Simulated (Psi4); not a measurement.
A dimer, CO2 ··· CH4O (SMILES O=C=O and CO), singlet; the first 3 atoms form monomer A.

```
9

O      1.1597     0.0067     0.0000
C      0.0000     0.0000     0.0000
O     -1.1597    -0.0067     0.0000
C      1.5316    -4.0791    -1.3271
O      0.2602    -3.5348    -1.0020
H      2.2720    -3.3212    -1.0757
H      1.7541    -4.9835    -0.7500
H      1.6224    -4.3092    -2.3945
H     -0.4171    -4.1843    -1.2143
```

Task: What interaction energy does SAPT0/jun-cc-pVDZ, frozen core (Psi4) give, and which attractive term is the largest?

Result: Total -1.76 kcal/mol: electrostatics -1.46, exchange 0.13, induction -0.08, dispersion -0.34. The most attractive term is electrostatics.
